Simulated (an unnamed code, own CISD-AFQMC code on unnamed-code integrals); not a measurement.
CH4Ge, SMILES `[CH3][GeH]` (lower singlet) (charge 0, multiplicity 1). This singlet lies 1.08 eV below the relaxed triplet at the level frozen-core CCSD(T)/cc-pVTZ // PBE0-D3(BJ)/def2-TZVP (unnamed code).

Cartesian coordinates (Å):
SMILES: [CH3][GeH]
```xyz
6

C     -0.5588    -0.0305    -0.0438
Ge     1.2432    -0.7576    -0.4698
H     -0.6869     0.0120     1.0434
H     -1.3658    -0.6186    -0.4804
H     -0.6279     1.0030    -0.4006
H      1.9963     0.3917     0.3511
```
Charge 0, multiplicity 1.

Frozen-core correlation energies in cc-pVDZ at a geometry from PBE0-D3(BJ)/def2-TZVP, on an HF energy of -2115.48803 Ha (<S^2> = 0.00, restricted and unstable towards unrestricted orbitals). Wave-function levels are from the unnamed code, the walk from an own CISD-AFQMC code on the unnamed code integrals (time step 0.005/Ha, trial state from CCSD amplitudes, largest double 0.09).

```
level     correlation energy (mHa)
--------  ------------------------
MP2                         -246.6
CCSD                        -283.6
CCSD(T)                     -291.7
CCSDT(Q)                    -292.8
```

Q: What correlation energy does phaseless AFQMC give, and where does it lie among these levels?

A: -292.5 ± 0.2 mHa (one standard error). AFQMC minus each level: MP2 -45.9 mHa, CCSD -8.9 mHa, CCSD(T) -0.8 mHa, CCSDT(Q) +0.3 mHa.
